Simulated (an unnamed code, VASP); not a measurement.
## Cross-check of NiSb (Breithauptite) between VASP and the unnamed code

Aim: how closely do two programs agree when they are given the same cell, functional and k mesh? The cell is taken from a series of VASP runs on this material, whose earlier steps may have relaxed, scaled or displaced it; both programs get it as it stands.

Main program and level: unnamed code; plane waves, with VASP 6.6.1 beside it; relaxation of cell and atoms at PBE, DFT+U.

## 1. Set-up

It takes space group P6_3/mmc (No. 194, hexagonal). The conventional cell has a = 3.897 Å, b = 3.897 Å, c = 5.121 Å, α = 90.00°, β = 90.00°, γ = 120.00°. Nearest to Sb lie 6 Ni at 2.59 Å. Nearest to Ni lie 2 Ni at 2.56 Å and 6 Sb at 2.59 Å. Farther neighbours are not listed.

## 2. The unnamed code: relaxation of cell and atoms, PBE, DFT+U

The unnamed code runs on its default PAW (the set named soft_2) files.

The relaxed volume is the usual yardstick between codes: its relative difference is about their pressure difference at one cell divided by the bulk modulus.

input.yaml

```yaml
crystal:
  lattice:
    - [3.8967648975, 0.0, 0.0]
    - [-1.9483824488, 3.3746973939, 0.0]
    - [0.0, 0.0, 5.1211691527]
  atoms:
    - { symbol: Sb, position: [0.6666666667, 0.3333333333, 0.75] }
    - { symbol: Sb, position: [0.3333333333, 0.6666666667, 0.25] }
    - { symbol: Ni, position: [0.0, 0.0, 0.5], spin: 1.0 }
    - { symbol: Ni, position: [0.0, 0.0, 0.0], spin: 1.0 }
hamiltonian:
  xc: pbe
  pseudopotentials: { kind: paw }
  hubbard: { sites: [{ species: Ni, l: d, u_eff: 5.3 }] }
magnetization:
  spin_polarized: true
kpoints:
  mp_grid: { grid: [8, 8, 5] }
scf:
  occupations: { method: gaussian, width: 0.05 }
relax:
  f_tol: 0.01
  max_steps: 60
  cell: { stress_tol: 0.05 }
output:
  forces: true
  stress: true
  write_density: true
  write_potential: true
  elf: true
  volumetric_format: npy
```

Command:

```
dft run input.yaml --threads 4 --pin off --max-ram 9216MiB --backend cpu --events-out ev --progress --plain --runs-dir out
```

Numbers of over 12 decimals in the logs are rounded to 6 here.

Log:

```text
Sb: projections on atomic orbitals take those of the free atom [Kr] 4d10 5s2 5p3, of charge +0.00 (hamiltonian.pseudopotentials.projection_atoms); the dataset's partial waves leave at most 3.6e-6 of an orbital's norm unspanned inside its sphere
Ni: projections on atomic orbitals take those of the free atom [Ne] 3s2 3p6 3d8 4s2, of charge +0.00 (hamiltonian.pseudopotentials.projection_atoms); the dataset's partial waves leave at most 1.6e-6 of an orbital's norm unspanned inside its sphere
Engine: dft, x86_64-unknown-linux-gnu
Pseudopotentials: kind: paw
Pseudopotential: Sb, paw, valence charge 15, recommended cutoff 420 eV (normal), Sb.paw
Pseudopotential: Ni, paw, valence charge 18, recommended cutoff 420 eV (normal), Ni.paw
Functional definition: PBE
  parameter kappa = 0.804
  parameter beta = 0.066725
  exchange = pbe_x(kappa = kappa, mu = beta*pi^2/3)
  correlation = pbe_c(beta = beta)
Crystal: 4 atoms, lattice volume = 67.345 Å³
Basis set: ecut = 420 eV, 1325 PW (Γ), exchange–correlation on 54×54×72 points (8 copies of the dense FFT grid, shifted against one another)
Bands: 41, of which v1, the nominal top of the filled ones, is band 33 counted from 1 (32 counted from 0)
Symmetry: 24 space group operations
Space group: P63/mmc (ITA 194), of the structure as read, at distance tolerance 4.1e-5 Å
Magnetic group: BNS 194.263 (UNI 1493), of the structure as read, at distance tolerance 4.1e-5 Å
k-points: 30 of 320
Non-local potential: Sb, projectors of the file, l = 0: 2, l = 1: 2, l = 2: 2, l = 3: 2
Non-local potential: Ni, projectors of the file, l = 0: 3, l = 1: 2, l = 2: 3, l = 3: 1
PAW form: soft (Blöchl's): semilocal exchange-correlation on the pseudo side does not see the compensation charge
PAW one-centre angular grid: Sb, 590 points (default); XC on 64 Gauss nodes
PAW one-centre angular grid: Ni, 590 points (default); XC on 64 Gauss nodes
Initial density: superposition of atomic densities (chi_scale 0.1, normalization cell)
Starting moments: Σ|m| = 2 μB on 2 of 4 sites
Initial wavefunctions: pseudopotential atomic-orbital guess
Functional: x = pbe(κ = 0.804, μ = 0.219515), c = pbe(β = 0.066725)
SCF iter   1: F=—  HF=-24648.198587 eV  |F-HF|=—  |Δ(HF+E_count)|=         —  Δρ=1.69e-1 (↑4.39e-2 ↓1.69e-1)  dr2=2.71e1  dr2_m=2.63e0  M=0.262 μB ∫|m|=0.408 μB  β_m=0.30  ethr=3.10e-3  ⟨swp⟩=6.8  Hψ=9714  notcnv=0  defer=4
preconditioner: auto → Kerker (q_TF=auto, 2.719 Å⁻¹)  [metal: Δε(μ)=0.022 eV  Ē_g=19.317 eV  σ=0.050 eV  W_gap=0.24  n_scr=22 (ndim 8)  ℏωp=32.0 eV  f_vac=0.000  D(μ)=2.76/eV (n_scr^D=22)]
spin=Collinear: Kerker preconditioning applied to the charge; magnetization (m = ρ↑ − ρ↓) channel mixes plain (no charge-response kernel on spin).
SCF iter   2: F=—  HF=-24645.591335 eV  |F-HF|=—  |Δ(HF+E_count)|=    2.61e0  Δρ=4.91e-2 (↑3.76e-2 ↓4.91e-2)  dr2=2.84e0  dr2_m=8.78e-1  M=0.406 μB ∫|m|=0.605 μB  β_m=0.30  ethr=3.10e-3  ⟨swp⟩=3.5  Hψ=5585  notcnv=0  defer=179
SCF iter   3: F=—  HF=-24645.238870 eV  |F-HF|=—  |Δ(HF+E_count)|=   3.52e-1  Δρ=4.29e-2 (↑2.43e-2 ↓4.29e-2)  dr2=2.09e0  dr2_m=5.33e-1  M=0.387 μB ∫|m|=0.521 μB  β_m=0.30  ethr=3.10e-3  ⟨swp⟩=2.0  Hψ=3251  notcnv=0  defer=175
SCF iter   4: F=—  HF=-24644.838750 eV  |F-HF|=—  |Δ(HF+E_count)|=   4.00e-1  Δρ=4.80e-2 (↑4.80e-2 ↓1.79e-2)  dr2=2.12e0  dr2_m=1.57e-1  M=0.443 μB ∫|m|=0.651 μB  β_m=0.30  ethr=3.10e-3  ⟨swp⟩=3.1  Hψ=3798  notcnv=0  defer=178
SCF iter   5: F=—  HF=-24644.766419 eV  |F-HF|=—  |Δ(HF+E_count)|=   7.23e-2  Δρ=1.85e-2 (↑1.85e-2 ↓1.49e-2)  dr2=3.28e-2  dr2_m=1.66e-1  M=0.382 μB ∫|m|=0.504 μB  β_m=0.30  ethr=3.10e-3  ⟨swp⟩=2.1  Hψ=3272  notcnv=0  defer=169
SCF iter   6: F=—  HF=-24644.870700 eV  |F-HF|=—  |Δ(HF+E_count)|=   1.04e-1  Δρ=2.61e-2 (↑2.61e-2 ↓4.51e-3)  dr2=5.07e-1  dr2_m=8.48e-2  M=0.377 μB ∫|m|=0.502 μB  β_m=0.30  ethr=4.97e-5  ⟨swp⟩=2.8  Hψ=4713  notcnv=0  defer=169
SCF iter   7: F=—  HF=-24644.796060 eV  |F-HF|=—  |Δ(HF+E_count)|=   7.46e-2  Δρ=2.16e-2 (↑4.35e-3 ↓2.16e-2)  dr2=1.44e-1  dr2_m=9.76e-2  M=0.292 μB ∫|m|=0.398 μB  β_m=0.30  ethr=4.97e-5  ⟨swp⟩=3.7  Hψ=5611  notcnv=0  defer=175
SCF iter   8: F=—  HF=-24644.835840 eV  |F-HF|=—  |Δ(HF+E_count)|=   3.98e-2  Δρ=1.41e-2 (↑6.72e-3 ↓1.41e-2)  dr2=2.28e-2  dr2_m=6.64e-2  M=0.266 μB ∫|m|=0.360 μB  β_m=0.30  ethr=4.97e-5  ⟨swp⟩=2.1  Hψ=3545  notcnv=0  defer=175
Mixer restart at iter 8: flushing history
spin-set hold released at iteration 8 (site moments contracting): the magnetisation degrees of freedom join the quasi-Newton model from the next iteration; the mixer history was flushed
SCF iter   9: F=—  HF=-24644.854243 eV  |F-HF|=—  |Δ(HF+E_count)|=   1.84e-2  Δρ=1.19e-2 (↑6.19e-3 ↓1.19e-2)  dr2=1.47e-2  dr2_m=5.02e-2  M=0.229 μB ∫|m|=0.321 μB  β_m=0.46  ethr=3.45e-5  ⟨swp⟩=1.9  Hψ=2468  notcnv=0  defer=175
SCF iter  10: F=—  HF=-24644.880326 eV  |F-HF|=—  |Δ(HF+E_count)|=   2.61e-2  Δρ=4.99e-3 (↑4.99e-3 ↓4.26e-3)  dr2=1.75e-4  dr2_m=1.31e-2  M=0.088 μB ∫|m|=0.172 μB  β_m=0.82  ethr=2.23e-5  ⟨swp⟩=2.0  Hψ=3283  notcnv=0  defer=175
[...]
Mixer restart at iter 8: flushing history
spin-set hold released at iteration 8 (site moments contracting): the magnetisation degrees of freedom join the quasi-Newton model from the next iteration; the mixer history was flushed
SCF iter   9: F=—  HF=-24644.899023 eV  |F-HF|=—  |Δ(HF+E_count)|=   1.78e-2  Δρ=1.07e-2 (↑4.98e-3 ↓1.07e-2)  dr2=1.54e-2  dr2_m=3.92e-2  M=0.285 μB ∫|m|=0.368 μB  β_m=0.54  ethr=3.67e-5  ⟨swp⟩=2.0  Hψ=2500  notcnv=0  defer=173
SCF iter  10: F=—  HF=-24644.919662 eV  |F-HF|=—  |Δ(HF+E_count)|=   2.06e-2  Δρ=3.63e-3 (↑3.63e-3 ↓3.15e-3)  dr2=1.27e-4  dr2_m=7.33e-3  M=0.181 μB ∫|m|=0.237 μB  β_m=0.82  ethr=2.33e-5  ⟨swp⟩=2.0  Hψ=3304  notcnv=0  defer=173
SCF iter  11: F=—  HF=-24644.924391 eV  |F-HF|=—  |Δ(HF+E_count)|=   4.73e-3  Δρ=2.37e-3 (↑2.37e-3 ↓1.37e-3)  dr2=6.50e-4  dr2_m=2.21e-3  M=0.111 μB ∫|m|=0.157 μB  β_m=0.91  ethr=1.92e-7  ⟨swp⟩=2.7  Hψ=4838  notcnv=0  defer=173
SCF iter  12: F=—  HF=-24644.927097 eV  |F-HF|=—  |Δ(HF+E_count)|=   2.71e-3  Δρ=1.75e-3 (↑1.26e-3 ↓1.75e-3)  dr2=3.92e-3  dr2_m=5.18e-5  M=0.045 μB ∫|m|=0.061 μB  β_m=0.94  ethr=1.92e-7  ⟨swp⟩=2.8  Hψ=4908  notcnv=0  defer=173
SCF iter  13: F=—  HF=-24644.927502 eV  |F-HF|=—  |Δ(HF+E_count)|=   4.04e-4  Δρ=1.61e-3 (↑1.61e-3 ↓1.12e-3)  dr2=3.30e-3  dr2_m=4.83e-5  M=0.041 μB ∫|m|=0.055 μB  β_m=0.68  ethr=1.92e-7  ⟨swp⟩=2.9  Hψ=5260  notcnv=0  defer=173
SCF iter  14: F=—  HF=-24644.927067 eV  |F-HF|=—  |Δ(HF+E_count)|=   4.35e-4  Δρ=6.04e-4 (↑6.04e-4 ↓1.70e-4)  dr2=2.32e-4  dr2_m=4.04e-5  M=0.038 μB ∫|m|=0.049 μB  β_m=0.84  ethr=1.92e-7  ⟨swp⟩=2.0  Hψ=4276  notcnv=0  defer=173
SCF iter  15: F=—  HF=-24644.927123 eV  |F-HF|=—  |Δ(HF+E_count)|=   5.64e-5  Δρ=2.82e-4 (↑2.82e-4 ↓5.81e-5)  dr2=2.75e-5  dr2_m=1.67e-5  M=0.025 μB ∫|m|=0.031 μB  β_m=0.92  ethr=1.92e-7  ⟨swp⟩=2.0  Hψ=2948  notcnv=0  defer=173
SCF iter  16: F=—  HF=-24644.927157 eV  |F-HF|=—  |Δ(HF+E_count)|=   3.40e-5  Δρ=1.18e-4 (↑1.18e-4 ↓6.58e-5)  dr2=1.75e-6  dr2_m=5.31e-6  M=0.014 μB ∫|m|=0.017 μB  β_m=0.96  ethr=4.17e-8  ⟨swp⟩=2.0  Hψ=3549  notcnv=0  defer=173
SCF iter  17: F=—  HF=-24644.927172 eV  |F-HF|=—  |Δ(HF+E_count)|=   1.44e-5  Δρ=1.49e-5 (↑1.49e-5 ↓1.28e-5)  dr2=9.72e-8  dr2_m=9.85e-8  M=0.002 μB ∫|m|=0.002 μB  β_m=0.98  ethr=1.52e-10  ⟨swp⟩=2.0  Hψ=9424  notcnv=0
iter 18 did not close the SCF: its close was put off for a magnetic moment that had not settled (scf_convergence_deferred on its scf_iter line)
SCF iter  18: F=-24644.927172 eV  HF=-24644.927172 eV  |F-HF|=1.17e-8  |Δ(HF+E_count)|=   2.46e-7  Δρ=5.59e-6 (↑2.25e-6 ↓5.59e-6)  dr2=2.71e-8  dr2_m=5.60e-9  M=-0.000 μB ∫|m|=0.001 μB  β_m=0.99  ethr=1.47e-10  ⟨swp⟩=3.1  Hψ=6639  notcnv=0
SCF iter  19: F=-24644.927172 eV  HF=-24644.927172 eV  |F-HF|=3.78e-10  |Δ(HF+E_count)|=   1.87e-8  Δρ=1.05e-6 (↑8.93e-7 ↓1.05e-6)  dr2=3.22e-9  dr2_m=1.22e-11  M=-0.000 μB ∫|m|=0.000 μB  ethr=4.11e-11  ⟨swp⟩=1.0  Hψ=7195  notcnv=0
SCF 1 converged in 19 iterations: F = -24644.927172 eV  dr2 = 3.22e-9
SCF converged after 8 iterations
Magnetization: 0.0000 μB (33.0000 up, 33.0000 down)
Absolute magnetization: 0.0000 μB (∫|ρ↑−ρ↓|, with the PAW one-centre terms)
Spin contamination: 0.0000 ħ² per cell (⟨S²⟩ above its minimum at these occupations)
Per-site moments (μB) at R_I (Å): [(2.6078322150814827e-7, 1.082086), (2.6078322163472374e-7, 1.082086), (5.227177623885833e-6, 1.069384), (5.227177623737697e-6, 1.069384)]
Free energy (F): -24644.927172 eV
Harris-Foulkes:  -24644.927172 eV  (|F-HF|=2.55e-11)
Internal energy: -24644.924265 eV  (E = F + TS)
E sigma→0 (E₀):  -24644.925719 eV
Entropy (-TS):   -0.002907 eV (-0.727 meV/atom)
Fermi energy:    14.505921 eV
--- Per-component energies (eV) ---
  E_band       = -893.044607
  E_kinetic    = 992.121367
  E_local      = -11228.914332  (includes V_loc(G=0)·N_el)
  E_nonlocal   = 2022.412587
  E_hartree    = 4928.927935
  E_xc         = -446.981943
  E_vxc        = -412.152945  (∫ρ·V_xc dr)
  E_hubbard    = 4.198648  (on-site DFT+U / exact-exchange correction)
  E_vhub       = -39.809243  (the Hubbard potential's part of the band-sum identity)
  E_paw        = -12435.141206  (= ΣΔE_a)
  E_vpaw       = -2084.559531  (= ΣTr[D̂ρ^β])
  E_aug_tail   = 0.001049  (compensation charges beyond the density's cutoff)
  E_ewald      = -8481.548369
  E_smearing   = -0.002907  (= −TS)
  E_closure    = -0.000000  (closes the sum)
  Σ components = -24644.927172   (vs F -24644.927172, Δ=0.00e0)
--- Forces (eV/Å), atoms counted from 1 ---
  atom   1  Sb     0.00000000    -0.00000000     0.00000000
  atom   2  Sb    -0.00000000     0.00000000    -0.00000000
  atom   3  Ni     0.00000000    -0.00000000     0.00000000
  atom   4  Ni    -0.00000000     0.00000000    -0.00000000
  max |Σ_I F_I| component: 9.25e-18 eV/Å
--- Stress (GPa, compression-positive) ---
       -0.017642      -0.000000       0.000000
       -0.000000      -0.017642       0.000000
        0.000000       0.000000      -0.011821
  P = ⅓ Tr σ = -0.0157 GPa (-0.157 kbar)
--- Band table (eV; the first three rows and the last of 60) ---
  k-point 0 ↑: bands = [... 29 lower, 12.6513, 13.9291, 15.4451, 15.4451, 17.1202, 17.1202, 17.9707, 18.5918, ... 4 higher]
  k-point 1 ↑: bands = [... 29 lower, 12.3614, 13.8268, 15.8107, 15.8107, 17.1037, 17.1037, 17.5460, 18.3645, ... 4 higher]
  k-point 2 ↑: bands = [... 29 lower, 11.8354, 14.1366, 15.6744, 16.4960, 16.4960, 16.9625, 16.9625, 19.4193, ... 4 higher]
  k-point 29 ↓: bands = [... 29 lower, 11.9213, 12.4253, 12.4929, 12.9263, 13.2723, 17.8761, 18.5627, 21.1660, ... 4 higher]
--- Relaxed structure (4 steps of the walk, 4 accepted, 1 SCFs on fresh bases) ---
  F+E_penalty+E_count = -24644.92717212 eV   max|allowed force component| = 8.095e-17 eV/Å   (the final SCF, on the basis selected at the relaxed cell)
  cell:  # Å, volume = 70.0638 Å³
    - [3.950134, 2.92629661124157e-11, 0]
    - [-1.975067, 3.420917, 1.6322016145462216e-18]
    - [0, 2.4768978026465317e-18, 5.184890]
  atoms:
    - { symbol: Sb, position: [0.666667, 0.333333, 0.750000] }
    - { symbol: Sb, position: [0.333333, 0.666667, 0.25] }
    - { symbol: Ni, position: [0, 0, 0.5] }
    - { symbol: Ni, position: [0, 0, 0] }
```

Run time: 22 s. Hardware: 4 threads of Intel Xeon Platinum 8559C (Emerald Rapids), shared host; peak memory 0.64 GiB.

[end of part 1 of 2]

[Lines on the potential files, build, host, timing and source positions are cut from VASP's logs without a mark.]

[Logs are printed without paths, hosts, clocks, repeated set-up lines and the standing remarks that a program may print on its own settings, such as how far it seeks lower states.]

[Hosts, paths, dates, database ids (printed as entryN), source tags and the programs' standing remarks are cut or masked in the printed files.]
